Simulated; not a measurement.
# Mg on Ag(111): change of the work function

How does Mg on the fcc site change the work function of Ag(111) as the layer fills?

Program: an electronic-structure code. Level of theory: plane-wave DFT, PBE, built-in PAW. Results are calculated unless marked as measured.

This is a report of a sequence of runs, with most program output left out.

**1. Set-up**

The cell holds 4 atoms: 4 Ag. Cell: a = 2.892 Å, b = 2.892 Å, c = 25.084 Å, α = 90.0°, β = 90.0°, γ = 60.0°. Vacuum lies along c.

**2. The clean slab**

The bare slab comes first, as the zero from which every change is counted. The two lowest layers are held at bulk places and the upper ones relax. The dipole correction removes the false field that a one-sided slab makes across the periodic vacuum, so each face gets a flat vacuum level of its own.

input.yaml

```yaml
crystal:
  lattice:
    - [2.8920667351, 0.0, 0.0]
    - [1.4460333675, 2.504603262, 0.0]
    - [0.0, 0.0, 25.084087803]
  atoms:
    - { symbol: Ag, position: [0.0, 0.0, 0.3587931947] }
    - { symbol: Ag, position: [0.3333333333, 0.3333333333, 0.4529310649] }
    - { symbol: Ag, position: [0.6666666667, 0.6666666667, 0.5470689351] }
    - { symbol: Ag, position: [0.0, 0.0, 0.6412068053] }
kpoints:
  mp_grid: { grid: [12, 12, 1] }
hamiltonian:
  xc: pbe
scf:
  occupations: { method: fermi_dirac, width: 0.1 }
  convergence: { dr2_threshold: 1.0e-08 }
efield:
  axis: 3
  dipole_correction: true
  ramp_position: 0.97
  ramp_width: 0.06
relax:
  f_tol: 0.02
  max_steps: 60
  constraints: [{ sites: [0, 1] }]
output:
  write_potential: true
  write_density: true
  volumetric_format: npy
```

On the command line:

```
> dft run input.yaml --threads 4 --pin off --max-ram 12288MiB --backend cpu --events-out ev --progress --plain --runs-dir out
```

Wall time 11 s (4 threads of Arm Neoverse V1, shared host); peak memory 0.51 GiB; 41 s of CPU time.

Step by step:

```tsv
step	energy less that of the first step (eV)	largest force component (eV/Å)
1	0.0000	0.1394
2	-0.0033	0.0588
3	-0.0046	0.0035
```

Forces are held to the 6 operations that the run works with; a distortion that breaks them can't arise in this run.

The atoms that moved most (Å):

```tsv
atom	dx	dy	dz	length
Ag4	0.000	0.000	0.077	0.077
Ag3	0.000	0.000	0.027	0.027
```

Final coordinates:

```xyz
4
Lattice="2.8921 0.0000 0.0000 1.4460 2.5046 0.0000 0.0000 0.0000 25.0841" Properties=species:S:1:pos:R:3
Ag    0.0000    0.0000    9.0000
Ag    1.4460    0.8349   11.3614
Ag    2.8921    1.6697   13.7500
Ag    0.0000    0.0000   16.1612
```

Numbers from this step:

| Quantity | Value |
| --- | --- |
| energy at zero smearing | -30361.5275 eV |
| work function, upper face | 4.469 eV |
| dipole along the normal | -8.00e-4 e·Å |

Running mean over 2.361 Å of the planar mean; the ramp of the sawtooth is left out. The electron's electrostatic potential energy less the Fermi level by z:

z (Å), electron's electrostatic potential energy less the Fermi level (eV) and a bar from the least value:
```
      3.5       4.45 ##############################
      4.0       4.45 ##############################
      4.5       4.45 ##############################
      5.0       4.44 ##############################
      5.5       4.43 ##############################
      6.0       4.38 ##############################
      6.5       4.19 #############################
      7.0       3.48 ###########################
      7.5       1.20 #####################
      8.0      -2.25 ###########
      8.5      -4.95 ###
      9.0      -5.85 #
      9.5      -6.00 
     10.0      -6.03 
     10.5      -6.04 
     11.0      -6.05 
     11.5      -6.03 
     12.0      -5.92 
     12.5      -5.85 #
     13.0      -5.89 
     13.5      -5.99 
     14.0      -5.97 
     14.5      -5.78 #
     15.0      -5.68 #
     15.5      -5.78 #
     16.0      -5.86 #
     16.5      -5.38 ##
     17.0      -3.28 ########
     17.5       0.15 ##################
     18.0       2.97 ##########################
     18.5       4.08 #############################
     19.0       4.36 ##############################
     19.5       4.44 ##############################
     20.0       4.46 ##############################
     20.5       4.47 ##############################
     21.0       4.47 ##############################
     21.5       4.47 ##############################
     22.0       4.47 ##############################
```

The relaxation took 3 steps and lowered the energy by 0.0046 eV; the largest force on the free atoms ends at 0.0035 eV/Å.

The work function of the upper face is 4.47 eV.

**3. Adsorbate added, k-mesh 4×4×1, coverage 0.111 ML**

System of this step: Mg/Ag(111). The cell holds 37 atoms: 36 Ag and 1 Mg. Cell: a = 8.676 Å, b = 8.676 Å, c = 27.657 Å, α = 90.0°, β = 90.0°, γ = 60.0°. Vacuum lies along c.

The clean slab as it ended is repeated in the plane and the adsorbate is set on one face; the cell's size fixes the coverage, and the k-mesh shrinks with it to keep the sampling density about even. Adsorbate and upper layers relax, since the dipole depends on the height.

input.yaml

```yaml
crystal:
  lattice:
    - [8.6762002052, 1.0e-10, 0.0]
    - [4.3381001025, 7.5138097861, 0.0]
    - [0.0, 0.0, 27.6572365163]
  atoms:
    - { symbol: Ag, position: [0.0, 0.0, 0.3254121212] }
    - { symbol: Ag, position: [0.1111111111, 0.1111111111, 0.4107916782] }
    - { symbol: Ag, position: [0.2222222222, 0.2222222222, 0.497158963] }
    - { symbol: Ag, position: [0.0, 0.0, 0.584340422] }
    - { symbol: Ag, position: [0.0, 0.3333333333, 0.3254121212] }
    - { symbol: Ag, position: [0.1111111111, 0.4444444444, 0.4107916782] }
    - { symbol: Ag, position: [0.2222222222, 0.5555555556, 0.497158963] }
    - { symbol: Ag, position: [0.0, 0.3333333333, 0.584340422] }
    - { symbol: Ag, position: [0.0, 0.6666666667, 0.3254121212] }
    - { symbol: Ag, position: [0.1111111111, 0.7777777778, 0.4107916782] }
    - { symbol: Ag, position: [0.2222222222, 0.8888888889, 0.497158963] }
    - { symbol: Ag, position: [0.0, 0.6666666667, 0.584340422] }
    - { symbol: Ag, position: [0.3333333333, 0.0, 0.3254121212] }
    - { symbol: Ag, position: [0.4444444444, 0.1111111111, 0.4107916782] }
    - { symbol: Ag, position: [0.5555555556, 0.2222222222, 0.497158963] }
    - { symbol: Ag, position: [0.3333333333, 0.0, 0.584340422] }
    - { symbol: Ag, position: [0.3333333333, 0.3333333333, 0.3254121212] }
    - { symbol: Ag, position: [0.4444444444, 0.4444444444, 0.4107916782] }
    - { symbol: Ag, position: [0.5555555556, 0.5555555556, 0.497158963] }
    - { symbol: Ag, position: [0.3333333333, 0.3333333333, 0.584340422] }
    - { symbol: Ag, position: [0.3333333333, 0.6666666667, 0.3254121212] }
    - { symbol: Ag, position: [0.4444444444, 0.7777777778, 0.4107916782] }
    - { symbol: Ag, position: [0.5555555556, 0.8888888889, 0.497158963] }
    - { symbol: Ag, position: [0.3333333333, 0.6666666667, 0.584340422] }
    - { symbol: Ag, position: [0.6666666667, 0.0, 0.3254121212] }
    - { symbol: Ag, position: [0.7777777778, 0.1111111111, 0.4107916782] }
    - { symbol: Ag, position: [0.8888888889, 0.2222222222, 0.497158963] }
    - { symbol: Ag, position: [0.6666666667, 0.0, 0.584340422] }
    - { symbol: Ag, position: [0.6666666667, 0.3333333333, 0.3254121212] }
    - { symbol: Ag, position: [0.7777777778, 0.4444444444, 0.4107916782] }
    - { symbol: Ag, position: [0.8888888889, 0.5555555556, 0.497158963] }
    - { symbol: Ag, position: [0.6666666667, 0.3333333333, 0.584340422] }
    - { symbol: Ag, position: [0.6666666667, 0.6666666667, 0.3254121212] }
    - { symbol: Ag, position: [0.7777777778, 0.7777777778, 0.4107916782] }
    - { symbol: Ag, position: [0.8888888889, 0.8888888889, 0.497158963] }
    - { symbol: Ag, position: [0.6666666667, 0.6666666667, 0.584340422] }
    - { symbol: Mg, position: [0.1111111111, 0.1111111111, 0.6745878788] }
kpoints:
  mp_grid: { grid: [4, 4, 1] }
hamiltonian:
  xc: pbe
scf:
  occupations: { method: fermi_dirac, width: 0.1 }
  convergence: { dr2_threshold: 1.0e-08 }
efield:
  axis: 3
  dipole_correction: true
  ramp_position: 0.97
  ramp_width: 0.06
relax:
  f_tol: 0.02
  max_steps: 60
  constraints:
    - { sites: [0, 1, 4, 5, 8, 9, 12, 13, 16, 17, 20, 21, 24, 25, 28, 29, 32, 33] }
output:
  bader: true
  write_potential: true
  write_density: true
  volumetric_format: npy
```

Elapsed: 12 min, on 4 threads; peak memory 8.4 GiB.

The steps of the relaxation:

```tsv
step	energy less that of the first step (eV)	largest force component (eV/Å)
1	0.0000	0.6453
2	-0.0738	0.5002
3	-0.1242	0.1668
4	-0.1317	0.0249
5	-0.1322	0.0019
```

Forces are held to the 6 operations that the run works with; a distortion that breaks them can't arise in this run.

The atoms that moved most (Å):

```tsv
atom	dx	dy	dz	length
Mg37	0.000	0.000	-0.349	0.349
Ag20	-0.002	-0.001	0.029	0.029
Ag24	0.000	0.002	0.029	0.029
Ag32	0.002	-0.001	0.029	0.029
Ag4	-0.021	-0.012	-0.006	0.025
Ag8	0.000	0.025	-0.006	0.025
Ag16	0.021	-0.012	-0.006	0.025
Ag15	0.000	0.003	0.014	0.014
```

The relaxed structure:

```
Ag Mg
1.0
     8.67620    0.00000    0.00000
     4.33810    7.51381    0.00000
     0.00000    0.00000   27.65724
Ag Mg
36 1
Direct
  0.00000 0.00000 0.32541
  0.11111 0.11111 0.41079
  0.22219 0.22219 0.49706
  0.99836 0.99836 0.58413
  0.00000 0.33333 0.32541
  0.11111 0.44444 0.41079
  0.22268 0.55533 0.49766
  0.99836 0.33661 0.58413
  0.00000 0.66667 0.32541
  0.11111 0.77778 0.41079
  0.22219 0.88896 0.49706
  0.99977 0.66678 0.58443
  0.33333 0.00000 0.32541
  0.44444 0.11111 0.41079
  0.55533 0.22268 0.49766
  0.33661 0.99836 0.58413
  0.33333 0.33333 0.32541
  0.44444 0.44444 0.41079
  0.55533 0.55533 0.49766
  0.33317 0.33317 0.58540
  0.33333 0.66667 0.32541
  0.44444 0.77778 0.41079
  0.55543 0.88895 0.49702
  0.33317 0.66700 0.58540
  0.66667 0.00000 0.32541
  0.77778 0.11111 0.41079
  0.88896 0.22219 0.49706
  0.66678 0.99977 0.58443
  0.66667 0.33333 0.32541
  0.77778 0.44444 0.41079
  0.88895 0.55543 0.49702
  0.66700 0.33317 0.58540
  0.66667 0.66667 0.32541
  0.77778 0.77778 0.41079
  0.88895 0.88895 0.49702
  0.66678 0.66678 0.58443
  0.11111 0.11111 0.66196
```

This step gave:

| Item | Value |
| --- | --- |
| energy at zero smearing | -275177.2083 eV |
| work function, upper face | 3.594 eV |
| work function, lower face | 4.466 eV |
| dipole along the normal | 0.3144 e·Å |
| step between the vacuum levels | -0.8726 eV |

Running mean over 2.361 Å of the planar mean; the ramp of the sawtooth is left out. Table of electron's electrostatic potential energy less the Fermi level by z:

z (Å), electron's electrostatic potential energy less the Fermi level (eV) and a bar from the least value:
```
        4       4.47 ##############################
        5       4.46 ##############################
        6       4.39 ##############################
        7       3.48 ###########################
        8      -2.25 ###########
        9      -5.86 #
       10      -6.04 
       11      -6.06 
       12      -5.91 
       13      -5.87 #
       14      -5.96 
       15      -5.66 #
       16      -5.94 
       17      -3.90 ######
       18       1.53 ######################
       19       2.70 #########################
       20       3.37 ###########################
       21       3.56 ###########################
       22       3.59 ############################
       23       3.59 ############################
       24       3.59 ############################
```

The relaxation took 5 steps and lowered the energy by 0.13 eV; the largest force on the free atoms ends at 0.0019 eV/Å.

The covered face has 3.59 eV, -0.88 eV against the clean one; the bare back face has moved by +0.02 eV, a measure of how thin the slab is.

**4. Adsorbate added, k-mesh 6×6×1, coverage 0.25 ML**

System of this step: Mg/Ag(111). The cell holds 17 atoms: 16 Ag and 1 Mg. Its edges and angles: a = 5.784 Å, b = 5.784 Å, c = 27.657 Å, α = 90.0°, β = 90.0°, γ = 60.0°. Vacuum lies along c.

Another coverage, to see how the dipoles act on each other as their distance changes.

input.yaml

```yaml
crystal:
  lattice:
    - [5.7841334702, 1.0e-10, 0.0]
    - [2.892066735, 5.0092065241, 0.0]
    - [0.0, 0.0, 27.6572365163]
  atoms:
    - { symbol: Ag, position: [0.0, 0.0, 0.3254121212] }
    - { symbol: Ag, position: [0.1666666667, 0.1666666667, 0.4107916782] }
    - { symbol: Ag, position: [0.3333333333, 0.3333333333, 0.497158963] }
    - { symbol: Ag, position: [0.0, 0.0, 0.584340422] }
    - { symbol: Ag, position: [0.0, 0.5, 0.3254121212] }
    - { symbol: Ag, position: [0.1666666667, 0.6666666667, 0.4107916782] }
    - { symbol: Ag, position: [0.3333333333, 0.8333333333, 0.497158963] }
    - { symbol: Ag, position: [0.0, 0.5, 0.584340422] }
    - { symbol: Ag, position: [0.5, 0.0, 0.3254121212] }
    - { symbol: Ag, position: [0.6666666667, 0.1666666667, 0.4107916782] }
    - { symbol: Ag, position: [0.8333333333, 0.3333333333, 0.497158963] }
    - { symbol: Ag, position: [0.5, 0.0, 0.584340422] }
    - { symbol: Ag, position: [0.5, 0.5, 0.3254121212] }
    - { symbol: Ag, position: [0.6666666667, 0.6666666667, 0.4107916782] }
    - { symbol: Ag, position: [0.8333333333, 0.8333333333, 0.497158963] }
    - { symbol: Ag, position: [0.5, 0.5, 0.584340422] }
    - { symbol: Mg, position: [0.1666666667, 0.1666666667, 0.6745878788] }
kpoints:
  mp_grid: { grid: [6, 6, 1] }
hamiltonian:
  xc: pbe
scf:
  occupations: { method: fermi_dirac, width: 0.1 }
  convergence: { dr2_threshold: 1.0e-08 }
efield:
  axis: 3
  dipole_correction: true
  ramp_position: 0.97
  ramp_width: 0.06
relax:
  f_tol: 0.02
  max_steps: 60
  constraints: [{ sites: [0, 1, 4, 5, 8, 9, 12, 13] }]
output:
  bader: true
  dos: { projected: true, e_range: [-8, 4] }
  write_potential: true
  write_density: true
  volumetric_format: npy
  elf: true
```

Elapsed: 3 min, on 4 threads; peak memory 3.5 GiB; 12 min of CPU time.

Relaxation path:

```tsv
step	energy less that of the first step (eV)	largest force component (eV/Å)
1	0.0000	0.6412
2	-0.0749	0.5057
3	-0.1259	0.2208
4	-0.1360	0.0354
5	-0.1366	0.0041
```

Forces are held to the 6 operations that the run works with; a distortion that breaks them can't arise in this run.

The atoms that moved most (Å):

```tsv
atom	dx	dy	dz	length
Mg17	0.000	0.000	-0.353	0.353
Ag16	0.000	0.000	0.104	0.104
Ag12	0.015	-0.009	-0.008	0.020
Ag4	-0.015	-0.009	-0.008	0.020
Ag8	0.000	0.018	-0.008	0.020
Ag15	0.000	0.000	-0.008	0.008
Ag11	-0.003	0.002	0.005	0.006
Ag7	0.000	-0.003	0.005	0.006
```

The relaxed structure:

```xyz
17
Lattice="5.7841 0.0000 0.0000 2.8921 5.0092 0.0000 0.0000 0.0000 27.6572" Properties=species:S:1:pos:R:3
Ag    0.0000    0.0000    9.0000
Ag    1.4460    0.8349   11.3614
Ag    2.8949    1.6714   13.7554
Ag   -0.0155   -0.0089   16.1530
Ag    1.4460    2.5046    9.0000
Ag    2.8921    3.3395   11.3614
Ag    4.3381    4.1711   13.7554
Ag    1.4460    2.5225   16.1530
Ag    2.8921    0.0000    9.0000
Ag    4.3381    0.8349   11.3614
Ag    5.7813    1.6714   13.7554
Ag    2.9075   -0.0089   16.1530
Ag    4.3381    2.5046    9.0000
Ag    5.7841    3.3395   11.3614
Ag    7.2302    4.1743   13.7425
Ag    4.3381    2.5046   16.2653
Mg    1.4460    0.8349   18.3045
```

Numbers from this step:

| Quantity | Value |
| --- | --- |
| energy at zero smearing | -123369.5565 eV |
| work function, upper face | 3.163 eV |
| work function, lower face | 4.469 eV |
| dipole along the normal | 0.2091 e·Å |
| step between the vacuum levels | -1.306 eV |

The density of states has structure finer than the step of the table below, so its rows give means over 0.25 eV, whole bins alone (the curve runs from -8 to 1.98 eV). Peaks (eV: height): -4.750: 82.2, -4.630: 89.4, -4.540: 82.6, -3.880: 75.2, -3.520: 64.5, -3.070: 78.6, -2.980: 83.9.

Density of states against energy, zero at the Fermi level; means over each step:

energy (eV), density of states (states/eV a cell) and a bar:
```
    -7.50        0.0 
    -7.25        0.9 
    -7.00        1.1 #
    -6.75        1.3 #
    -6.50        2.6 #
    -6.25        7.1 ###
    -6.00       32.3 ###############
    -5.75       52.2 ########################
    -5.50       46.2 #####################
    -5.25       30.6 ##############
    -5.00       43.9 ####################
    -4.75       51.6 ########################
    -4.50       65.3 ##############################
    -4.25       49.6 #######################
    -4.00       49.6 #######################
    -3.75       54.0 #########################
    -3.50       58.0 ###########################
    -3.25       43.9 ####################
    -3.00       57.3 ##########################
    -2.75        9.7 ####
    -2.50        1.7 #
    -2.25        4.0 ##
    -2.00        5.2 ##
    -1.75        4.3 ##
    -1.50        3.9 ##
    -1.25        4.0 ##
    -1.00        4.1 ##
    -0.75        4.3 ##
    -0.50        5.0 ##
    -0.25        4.4 ##
     0.00        5.8 ###
     0.25        6.6 ###
     0.50        7.5 ###
     0.75        3.2 #
     1.00        4.5 ##
     1.25        6.2 ###
     1.50        8.1 ####
     1.75        6.1 ###
```

Projected DOS per atom over height of the atomic layer and energy from the Fermi level. Layers: Ag4 Ag4 Ag4 Ag4 Mg from below.

Ten even steps from '_' (0.00 states/eV) to '@' (4.05 states/eV), each cell a mean:
```
__________
__________
__________
________..
__________
________..
__________
________..
________..
__________
------..__
@@%%%%**__
@@**%%@@__
@@++**@@__
@@@@%%@@__
++++++**__
**##**##__
--##**==__
__________
__________
__________
__________
```
Columns: height of the atomic layer (Å) from 9 to 18.3 (not evenly spaced); rows upwards: energy from the Fermi level (eV) from -7.96 to 1.95.

ELF in the ca plane at fractional y = 0.167, with atoms of Ag and Mg within 0.2 Å of it. It is the smooth field of the valence electrons, not physical close to the nuclei.

Values, 8 rows by 16 columns, each cell a mean:
```
0.25 0.16 0.17 0.17 0.32 0.20 0.25 0.28 0.31 0.49 0.77 0.57 0.15 0.01 0.00 0.00
0.19 0.25 0.39 0.18 0.21 0.17 0.19 0.21 0.20 0.23 0.21 0.08 0.01 0.00 0.00 0.00
0.19 0.40 0.69 0.24 0.18 0.16 0.18 0.19 0.15 0.06 0.02 0.00 0.00 0.00 0.00 0.00
0.19 0.26 0.42 0.19 0.20 0.17 0.19 0.20 0.19 0.21 0.18 0.07 0.01 0.00 0.00 0.00
0.25 0.16 0.17 0.17 0.32 0.20 0.25 0.28 0.31 0.50 0.75 0.54 0.14 0.01 0.00 0.00
0.19 0.25 0.39 0.18 0.21 0.17 0.18 0.23 0.20 0.19 0.72 0.89 0.45 0.05 0.00 0.00
0.19 0.40 0.69 0.23 0.18 0.17 0.17 0.26 0.24 0.31 0.56 0.94 0.58 0.08 0.00 0.00
0.19 0.26 0.42 0.19 0.20 0.17 0.18 0.23 0.20 0.19 0.71 0.89 0.46 0.05 0.00 0.00
```
Columns run along c (16.0 Å, from fractional 0.34 to 0.91 of the cell), rows up along a (5.8 Å). Atoms in or near the plane, at fractional coordinates: Ag at (0.41, 0.17), Ag at (0.41, 0.67), Mg at (0.66, 0.17).

Electrostatic potential energy in the ca plane at fractional y = 0.167, with atoms of Ag and Mg within 0.2 Å of it. With pseudopotentials it is smooth inside the atoms' cores, unlike the true potential.

Values in eV, 8 rows by 16 columns, each cell a mean:
```
 -5   4   3   4 -11   0  -4  -6   5   4   6   7   7   7   7   7
  2  -4 -16   3  -1   4   2   1   7   7   7   7   7   7   7   7
  5 -15 -30  -1   5   7   6   6   7   7   7   7   7   7   7   7
  2  -5 -17   2   0   4   2   2   7   7   7   7   7   7   7   7
 -5   4   3   4 -10   0  -4  -6   5   4   6   7   7   7   7   7
  2  -4 -16   3  -1   4   2   1  -4 -11   3   7   7   7   7   7
  5 -15 -30  -1   5   7   6   4 -16 -27   1   7   7   7   7   7
  2  -5 -18   2   1   4   3   1  -5 -13   3   7   7   7   7   7
```
Columns run along c (16.0 Å, from fractional 0.34 to 0.91 of the cell; values clipped at the 3rd and 97th percentile), rows up along a (5.8 Å). Atoms in or near the plane, at fractional coordinates: Ag at (0.41, 0.17), Ag at (0.41, 0.67), Mg at (0.66, 0.17).

Valence density in the ca plane at fractional y = 0.167, with atoms of Ag and Mg within 0.2 Å of it. It is the smooth field of the valence electrons, not physical close to the nuclei.

Ten steps, logarithmic in the rise over the least value, from '0' (0 e/Å³) to '9' (23 e/Å³), each cell a mean:
```
32111111111243211234311000000000000000000000
32111111111243211234311000000000000000000000
21112343111222111122210000000000000000000000
11125776311111100111100000000000000000000000
11126898521111000011100000000000000000000000
11125887411111000011100000000000000000000000
21113565211121111112110000000000000000000000
32111222111233211233210000000000000000000000
42111111111344211234321000000000000000000000
32111222111233211123211000000000000000000000
11113565211121110112111134200000000000000000
11125887411111100011111378610000000000000000
11126898521111000011111489720000000000000000
11124776311111100111111256410000000000000000
21112343111222111122211111000000000000000000
```
Columns run along c (16.0 Å, from fractional 0.34 to 0.91 of the cell), rows up along a (5.8 Å). Atoms in or near the plane, at fractional coordinates: Ag at (0.41, 0.17), Ag at (0.41, 0.67), Mg at (0.66, 0.17).

The relaxation took 5 steps and lowered the energy by 0.14 eV; the largest force on the free atoms ends at 0.0041 eV/Å.

By hand: a sheet of dipoles makes a step −p/(ε₀A) in the electron's potential. With e/ε₀ = 180.95 V·Å, p = 0.2091 e·Å and A = 28.97 Å², that is −180.95 × (0.2091) / 28.97 = -1.306 eV, and the two vacuum levels of the run differ by -1.306 eV.

The covered face has 3.16 eV, -1.31 eV against the clean one; the bare back face has moved by +0.02 eV, a measure of how thin the slab is.

(Continued in part 2 of 2.)

[Logs are printed without paths, hosts, clocks, repeated set-up lines and the standing remarks that a program may print on its own settings, such as how far it seeks lower states.]

[Hosts, paths, dates, database ids (printed as entryN), source tags and the programs' standing remarks are cut or masked in the printed files.]

[Maps of the electrostatic potential energy from the program leave out the sawtooth potential of an applied field or a dipole correction, so their vacuum need not be flat; planar profiles and work functions include it.]

[The density of states shown here was stored with 400 of the rows of the run's finer table, so its peaks can read low, often by over a quarter, or be missed, and its means over a window can be off by a tenth or more.]
